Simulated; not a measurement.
# Ta2NCl2 MXene monolayer in a perpendicular field

What dipole does a perpendicular field induce in the Ta2NCl2 MXene monolayer? A positive field points along +c.

Calculated with an electronic-structure code; plane-wave DFT, PBE-D3(BJ), built-in PAW.

This is a report of a sequence of runs, with most program output left out.

## Step 1: Set-up

The cell holds 5 atoms: 2 Cl, 2 Ta and 1 N. Cell: a = 3.155 Å, b = 3.155 Å, c = 43.159 Å, α = 90.0°, β = 90.0°, γ = 120.0°. Vacuum lies along c.

Coordinates:

```cif
data_structure
_symmetry_space_group_name_H-M 'P 1'
_symmetry_Int_Tables_number 1
_cell_length_a 3.1546
_cell_length_b 3.1546
_cell_length_c 43.1590
_cell_angle_alpha 90.000
_cell_angle_beta 90.000
_cell_angle_gamma 120.000
_cell_volume 371.95
loop_
_atom_site_label
_atom_site_type_symbol
_atom_site_fract_x
_atom_site_fract_y
_atom_site_fract_z
_atom_site_occupancy
Cl1 Cl 0.33333 0.66667 0.42981 1
Ta2 Ta 0.66667 0.33333 0.47116 1
N3 N 0.00000 0.00000 0.50000 1
Ta4 Ta 0.33333 0.66667 0.52884 1
Cl5 Cl 0.66667 0.33333 0.57019 1
```

## Step 2: Relaxing the slab

The starting cell is a guess, so the in-plane lattice and the atoms are relaxed first, with the slab cut off from its images along the normal.

The input, input.yaml:

```yaml
crystal:
  lattice:
    - [3.15458, 0.0, 0.0]
    - [-1.57729, 2.7319464183, 0.0]
    - [0.0, 0.0, 43.158950228]
  atoms:
    - { symbol: Cl, position: [0.3333333333, 0.6666666667, 0.4298065616] }
    - { symbol: Ta, position: [0.6666666667, 0.3333333333, 0.4711597892], spin: 1.0 }
    - { symbol: "N", position: [0.0, 0.0, 0.5] }
    - { symbol: Ta, position: [0.3333333333, 0.6666666667, 0.5288402108], spin: 1.0 }
    - { symbol: Cl, position: [0.6666666667, 0.3333333333, 0.5701934384] }
  periodic: [true, true, false]
magnetization:
  spin_polarized: true
kpoints:
  mp_grid: { grid: [12, 12, 1] }
hamiltonian:
  xc: pbe
  dispersion: d3bj
scf:
  occupations: { method: fermi_dirac, width: 0.05 }
  convergence: { dr2_threshold: 1.0e-09 }
relax:
  f_tol: 0.004
  max_steps: 90
  cell: {}
output:
  write_potential: true
  write_density: true
  volumetric_format: npy
```

On the command line:

```bash
$ dft run input.yaml --threads 2 --pin off --max-ram 3072MiB --backend cpu --events-out ev --progress --plain --runs-dir out
```

Wall time 94 s (2 threads of Intel Xeon Platinum 8488C (Sapphire Rapids), shared host); peak memory 0.89 GiB; 3 min of CPU time.

Relaxation path:

| step | energy less that of the first step (eV) | largest force component (eV/Å) | volume (Å³) |
| --- | --- | --- | --- |
| 1 | 0.0000 | 0.3951 | 371.95 |
| 2 | -0.0979 | 0.7274 | 353.49 |
| 3 | -0.1234 | 0.5050 | 342.49 |
| 4 | -0.1405 | 0.0742 | 346.54 |
| 5 | -0.1407 | 0.0023 | 346.83 |
| 6* | -0.1374 | 0.0024 | 346.83 |
| 7 | -0.1374 | 0.0006 | 346.58 |
| 8* | -0.1374 | 0.0006 | 346.58 |

Relaxation steps marked * repeat the geometry before them on a plane-wave basis chosen anew for their cell, so energy and pressure can jump there.

Forces are held to the 12 operations that the run works with; a distortion that breaks them can't arise in this run.

| cell as run | before | after | change |
| --- | --- | --- | --- |
| a (Å) | 3.155 | 3.045 | -3.5 % |
| b (Å) | 3.155 | 3.045 | -3.5 % |

The atoms that moved most (Å, along periodic axes as changes of fractional coordinates times the final cell, across vacuum about the mean position):

| atom | dx | dy | dz | length |
| --- | --- | --- | --- | --- |
| Cl5 | 0.000 | 0.000 | 0.174 | 0.174 |
| Cl1 | 0.000 | 0.000 | -0.174 | 0.174 |
| Ta4 | 0.000 | 0.000 | 0.112 | 0.112 |
| Ta2 | 0.000 | 0.000 | -0.112 | 0.112 |

Final coordinates:

```xyz
5
Lattice="3.0451 0.0000 0.0000 -1.5225 2.6371 0.0000 0.0000 0.0000 43.1590" Properties=species:S:1:pos:R:3
Cl    0.0000    1.7581   18.3758
Ta    1.5225    0.8790   20.2231
N     0.0000    0.0000   21.5795
Ta    0.0000    1.7581   22.9359
Cl    1.5225    0.8790   24.7832
```

Numbers from this step:

* energy at zero smearing: -22412.8828 eV

The lattice constant a goes from 3.155 to 3.045 Å.

## Step 3: Single point, field 0

A sawtooth potential applies the field, turning back in the middle of the vacuum. With the dipole correction the typed value is the field outside the slab. The induced dipole is small, so the SCF threshold is tight.

The cell differs from the one that the last finished run ended in (c 43.159 → 24.407 Å).

The input, input.yaml:

```yaml
crystal:
  lattice:
    - [3.0450952807, 0.0, 0.0]
    - [-1.5225476403, 2.63712987, 0.0]
    - [0.0, 0.0, 24.4074005892]
  atoms:
    - { symbol: Cl, position: [0.3333333333, 0.6666666667, 0.3687406189] }
    - { symbol: Ta, position: [0.6666666667, 0.3333333333, 0.444426586] }
    - { symbol: "N", position: [0.0, 0.0, 0.5] }
    - { symbol: Ta, position: [0.3333333333, 0.6666666667, 0.555573414] }
    - { symbol: Cl, position: [0.6666666667, 0.3333333333, 0.6312593811] }
kpoints:
  mp_grid: { grid: [18, 18, 1] }
  band_path:
    path: [[0, 0, 0], [0.5, 0, 0], [0.33333333, 0.33333333, 0], [0, 0, 0]]
    npoints: 16
hamiltonian:
  xc: pbe
  dispersion: d3bj
scf:
  occupations: { method: fermi_dirac, width: 0.02585 }
  convergence: { dr2_threshold: 1.0e-10 }
efield:
  axis: 3
  dipole_correction: true
  ramp_position: 0.97
  ramp_width: 0.06
  amplitude: 0
output:
  dos: { projected: true, e_range: [-6, 5] }
  write_potential: true
  write_density: true
  volumetric_format: npy
  elf: true
```

Run time: 13 s. Hardware: 2 threads; peak memory 0.61 GiB.

Numbers from this step:

* energy at zero smearing: -22412.8938 eV
* work function, upper face: 3.647 eV
* dipole along the normal: 2.15e-6 e·Å

Running mean over a fixed 2.6 Å (it still follows the layers) of the planar mean; the ramp of the sawtooth is left out. Table of electron's electrostatic potential energy less the Fermi level by z:

| z (Å) | electron's electrostatic potential energy less the Fermi level (eV) |
| --- | --- |
| 3.0 | 3.65 |
| 3.5 | 3.65 |
| 4.0 | 3.65 |
| 4.5 | 3.65 |
| 5.0 | 3.65 |
| 5.5 | 3.64 |
| 6.0 | 3.62 |
| 6.5 | 3.54 |
| 7.0 | 3.05 |
| 7.5 | 1.12 |
| 8.0 | -1.78 |
| 8.5 | -3.93 |
| 9.0 | -6.12 |
| 9.5 | -9.77 |
| 10.0 | -12.4 |
| 10.5 | -12.3 |
| 11.0 | -12.6 |
| 11.5 | -13.0 |
| 12.0 | -12.5 |
| 12.5 | -12.6 |
| 13.0 | -13.1 |
| 13.5 | -12.4 |
| 14.0 | -12.4 |
| 14.5 | -12.2 |
| 15.0 | -9.04 |
| 15.5 | -5.60 |
| 16.0 | -3.61 |
| 16.5 | -1.25 |
| 17.0 | 1.60 |
| 17.5 | 3.22 |
| 18.0 | 3.56 |
| 18.5 | 3.63 |
| 19.0 | 3.64 |
| 19.5 | 3.65 |
| 20.0 | 3.65 |
| 20.5 | 3.65 |
| 21.0 | 3.65 |

The density of states has structure finer than the step of the table below, so its rows give means over 0.25 eV, whole bins alone (the curve runs from -6 to 0.97 eV). Peaks (eV: height): -5.780: 8.60, -5.560: 7.84, -1.200: 2.33, -0.950: 3.37, -0.240: 3.36, 0.180: 4.31, 0.420: 6.91.

The density of states by energy, zero at the Fermi level; means over each step:

| energy (eV) | density of states (states/eV a cell) |
| --- | --- |
| -5.75 | 7.21 |
| -5.50 | 4.27 |
| -5.25 | 1.99 |
| -5.00 | 2.23 |
| -4.75 | 2.39 |
| -4.50 | 2.18 |
| -4.25 | 2.02 |
| -4.00 | 1.74 |
| -3.75 | 1.13 |
| -3.50 | 1.02 |
| -3.25 | 0.819 |
| -3.00 | 0.768 |
| -2.75 | 1.21 |
| -2.50 | 1.50 |
| -2.25 | 1.09 |
| -2.00 | 0.418 |
| -1.75 | 0.781 |
| -1.50 | 1.18 |
| -1.25 | 1.38 |
| -1.00 | 2.26 |
| -0.75 | 2.27 |
| -0.50 | 1.99 |
| -0.25 | 2.56 |
| 0.00 | 1.34 |
| 0.25 | 2.89 |
| 0.50 | 3.70 |
| 0.75 | 2.05 |

Projected DOS per atom over height of the atomic layer and energy from the Fermi level. Layers: Cl Ta N Ta Cl from below.

Ten even steps from '0' (0.04 states/eV) to '9' (2.34 states/eV), each cell a mean:
```
03030
05050
04040
02020
03030
03130
03030
01010
01010
00000
01010
02020
01010
00000
00000
20002
30003
30003
30003
30003
42624
73937
```
Columns: height of the atomic layer (Å) from 9 to 15.4 (not evenly spaced); rows upwards: energy from the Fermi level (eV) from -5.96 to 0.97.

The electronic bands at the labelled points (eV, zero at the Fermi level):

| point | band 19 | band 20 | band 21 | band 22 | band 23 | band 24 | band 25 | band 26 |
| --- | --- | --- | --- | --- | --- | --- | --- | --- |
| Γ | -3.25 | -3.25 | -2.90 | -0.71 | -0.71 | -0.09 | 0.83 | 0.83 |
| halfway | -4.36 | -4.03 | -3.03 | -1.04 | -0.23 | 0.39 | 0.86 | 1.60 |
| M | -4.83 | -4.28 | -4.17 | -1.18 | 1.86 | 2.30 | 2.44 | 3.16 |
| halfway | -5.93 | -5.74 | -2.66 | -0.55 | 0.99 | 1.52 | 2.25 | 2.62 |
| K | -6.23 | -6.23 | -0.77 | 0.02 | 0.02 | 0.16 | 2.13 | 2.13 |
| halfway | -4.93 | -4.85 | -2.11 | -1.64 | -0.48 | 0.42 | 1.88 | 2.08 |
| Γ | -3.25 | -3.25 | -2.90 | -0.71 | -0.71 | -0.09 | 0.83 | 0.83 |

ELF in the ca plane at fractional y = 0.333, with atoms of Ta and Cl within 0.2 Å of it. It is the smooth field of the valence electrons, not physical close to the nuclei.

Values, 5 rows by 16 columns, each cell a mean:
```
0.00 0.00 0.00 0.00 0.00 0.02 0.20 0.34 0.40 0.49 0.24 0.26 0.39 0.81 0.78 0.20
0.00 0.00 0.00 0.00 0.00 0.00 0.03 0.10 0.51 0.48 0.18 0.36 0.52 0.56 0.84 0.29
0.00 0.00 0.00 0.00 0.00 0.02 0.21 0.34 0.41 0.49 0.23 0.27 0.39 0.81 0.78 0.20
0.00 0.00 0.00 0.00 0.00 0.11 0.61 0.72 0.28 0.28 0.52 0.28 0.24 0.41 0.27 0.03
0.00 0.00 0.00 0.00 0.00 0.11 0.62 0.74 0.27 0.27 0.53 0.27 0.23 0.39 0.25 0.03
```
Columns run along c (16.0 Å, from fractional 0.08 to 0.73 of the cell), rows up along a (3.0 Å). Atoms in or near the plane, at fractional coordinates: Ta at (0.44, 0.67), Cl at (0.63, 0.67).

Electrostatic potential energy in the ca plane at fractional y = 0.333, with atoms of Ta and Cl within 0.2 Å of it. With pseudopotentials it is smooth inside the atoms' cores, unlike the true potential.

Values in eV, 5 rows by 16 columns, each cell a mean:
```
  7   7   7   7   7   7   6   2 -22 -29   0  -1  -2 -25  -4   7
  7   7   7   7   7   7   6   2 -35 -43  -2   3  -4 -46 -15   7
  7   7   7   7   7   7   6   2 -22 -30   0  -1  -2 -26  -4   7
  7   7   7   7   7   7   3  -3  -2  -3   0 -12  -6   2   5   7
  7   7   7   7   7   7   3  -2  -1  -2   0 -12  -6   2   6   7
```
Columns run along c (16.0 Å, from fractional 0.08 to 0.73 of the cell; values clipped at the 3rd and 97th percentile), rows up along a (3.0 Å). Atoms in or near the plane, at fractional coordinates: Ta at (0.44, 0.67), Cl at (0.63, 0.67).

Valence density in the ca plane at fractional y = 0.333, with atoms of Ta and Cl within 0.2 Å of it. It is the smooth field of the valence electrons, not physical close to the nuclei.

Ten steps, logarithmic in the rise over the least value, from '0' (0.0 e/Å³) to '9' (4.3 e/Å³), each cell a mean:
```
00000000000012344457886444444446776421000000
00000000000001233479998533344457777631000000
00000000000001123479999633334467657641000000
00000000000001233469998533344457777631000000
00000000000012444446876444455445676420000000
00000000000023555544444555566544443210000000
00000000000024566544444555567543332100000000
00000000000013555444554555566544444210000000
```
Columns run along c (16.0 Å, from fractional 0.14 to 0.80 of the cell), rows up along a (3.0 Å). Atoms in or near the plane, at fractional coordinates: Ta at (0.44, 0.67), Cl at (0.63, 0.67).

The work function of the upper face is 3.65 eV.

## Step 4: Single point, field 0.1 V/Å

Edit input.yaml of step 3 so:

```diff
@@ -27,5 +27,4 @@
   ramp_width: 0.06
-  amplitude: 0
+  amplitude: 0.1
 output:
-  dos: { projected: true, e_range: [-6, 5] }
   write_potential: true
@@ -33,2 +32 @@
   volumetric_format: npy
-  elf: true
```

Elapsed: 14 s, on 2 threads; peak memory 0.59 GiB.

The dipole is 0.0365 e·Å.

## Step 5: Single point, field -0.1 V/Å

Edit input.yaml of step 4 so:

```diff
@@ -27,3 +27,3 @@
   ramp_width: 0.06
-  amplitude: 0.1
+  amplitude: -0.1
 output:
```

Elapsed: 14 s, on 2 threads; peak memory 0.59 GiB; 28 s of CPU time.

The dipole is -0.0365 e·Å.

## Step 6: Response, atoms held

This step: plane-wave DFT, PBE-D3(BJ), built-in PAW; response to a field along the normal, atoms held.

The dipoles give the slope, and the difference of two potentials shows where the field is screened.

Numbers from this step:

```
equivalent conductor thickness p/(ε₀AE) : 8.217 Å
distance between the outer atoms        : 6.407 Å
```

The dipole of the cell by applied field:

| applied field (V/Å) | dipole of the cell (e·Å) |
| --- | --- |
| -0.1000 | -0.0365 |
| 0.0000 | 2.2e-6 |
| 0.1000 | 0.0365 |

Local field over the applied field, running mean. From the potentials at -0.1 and 0.1 V/Å; running mean over 2.5 Å. Local field over applied field against z:

| z (Å) | local field over applied field |
| --- | --- |
| 4.5 | 0.999 |
| 5.0 | 0.996 |
| 5.5 | 0.990 |
| 6.0 | 0.973 |
| 6.5 | 0.930 |
| 7.0 | 0.834 |
| 7.5 | 0.682 |
| 8.0 | 0.503 |
| 8.5 | 0.330 |
| 9.0 | 0.197 |
| 9.5 | 0.111 |
| 10.0 | 0.0661 |
| 10.5 | 0.0485 |
| 11.0 | 0.0352 |
| 11.5 | 0.00804 |
| 12.0 | -0.0138 |
| 12.5 | -0.0114 |
| 13.0 | 0.0136 |
| 13.5 | 0.0385 |
| 14.0 | 0.0505 |
| 14.5 | 0.0718 |
| 15.0 | 0.124 |
| 15.5 | 0.218 |
| 16.0 | 0.359 |
| 16.5 | 0.537 |
| 17.0 | 0.713 |
| 17.5 | 0.857 |
| 18.0 | 0.941 |
| 18.5 | 0.977 |
| 19.0 | 0.992 |
| 19.5 | 0.997 |
| 20.0 | 0.999 |

Electrons, planar mean, per unit field. The induced electron density by z:

| z (Å) | induced electron density (e/Å³ per V/Å) |
| --- | --- |
| 4.5 | 5.9e-6 |
| 5.0 | 1.6e-5 |
| 5.5 | 4.6e-5 |
| 6.0 | 1.3e-4 |
| 6.5 | 3.4e-4 |
| 7.0 | 8.7e-4 |
| 7.5 | 0.00209 |
| 8.0 | 0.00370 |
| 8.5 | 0.00253 |
| 9.0 | 9.7e-4 |
| 9.5 | -4.7e-4 |
| 10.0 | -7.7e-4 |
| 10.5 | 0.00125 |
| 11.0 | 6.4e-4 |
| 11.5 | -1.5e-4 |
| 12.0 | 1.8e-4 |
| 12.5 | -1.8e-4 |
| 13.0 | 2.0e-4 |
| 13.5 | -9.5e-4 |
| 14.0 | -0.00102 |
| 14.5 | 0.00106 |
| 15.0 | 1.6e-4 |
| 15.5 | -0.00119 |
| 16.0 | -0.00301 |
| 16.5 | -0.00347 |
| 17.0 | -0.00180 |
| 17.5 | -7.3e-4 |
| 18.0 | -2.8e-4 |
| 18.5 | -1.0e-4 |
| 19.0 | -3.8e-5 |
| 19.5 | -1.4e-5 |
| 20.0 | -4.9e-6 |

By hand: between -0.1 and 0.1 V/Å the dipole changes by 0.07293 e·Å, a slope of 0.3647 e·Å²/V. A perfect conductor of thickness t has p = ε₀AEt, so t = 180.95 × 0.3647 / 8.030 = 8.22 Å (e/ε₀ = 180.95 V·Å, A in Å²).

The induced dipole is that of a conductor 8.22 Å thick.

## Step 7: Outcome

```
gap without field                          : none
work function, upper face                  : 3.65 eV
equivalent conductor thickness, atoms held : 8.22 Å
```

In words: The induced dipole equals that of a perfect conductor 8.22 Å thick, while the outer atoms lie 6.41 Å apart. There is no gap over 0.03 eV, with or without the field. The first relaxation ran with spin and lost its moment, and the later runs have none; other magnetic states were not tried. Spin-orbit coupling is left out, which matters for the bands of elements this heavy. The MXene's terminations sit over the metal atoms of its far layer; the site over carbon or nitrogen, which some compounds prefer, was not run.

[Logs are printed without paths, hosts, clocks, repeated set-up lines and the standing remarks that a program may print on its own settings, such as how far it seeks lower states.]

[Hosts, paths, dates, database ids (printed as entryN), source tags and the programs' standing remarks are cut or masked in the printed files.]

[Maps of the electrostatic potential energy from the program leave out the sawtooth potential of an applied field or a dipole correction, so their vacuum need not be flat; planar profiles and work functions include it.]

[The density of states shown here was stored with 400 of the rows of the run's finer table, so its peaks can read low, often by over a quarter, or be missed, and its means over a window can be off by a tenth or more.]
